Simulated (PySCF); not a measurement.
Gas-phase reaction: SnF2 + 2 HF = SnF4 + 2 H

Computed with PySCF and rigid-rotor harmonic-oscillator thermochemistry at 1 bar. † marks an energy on the PBE0/def2-TZVP geometry and frequencies; other levels use their own. Open shells (unrestricted): H (multiplicity 2); the rest are closed-shell singlets. Sn: scalar-relativistic def2 core potential, no spin-orbit coupling.

PBE0/def2-QZVP† gives ΔH°(298 K) = 420 kJ.

Problem. What do PBE0/def2-SVP†, LDA/def2-TZVP†, PBE0/def2-TZVP give?

Solution. PBE0/def2-SVP†: 413 kJ; LDA/def2-TZVP†: 444 kJ; PBE0/def2-TZVP: 411 kJ. For scale, ΔH°(298 K) is 420 kJ at this level, 414 kJ at ωB97M-V/def2-TZVP†, and runs from 306 to 676 kJ over the 18 levels computed.
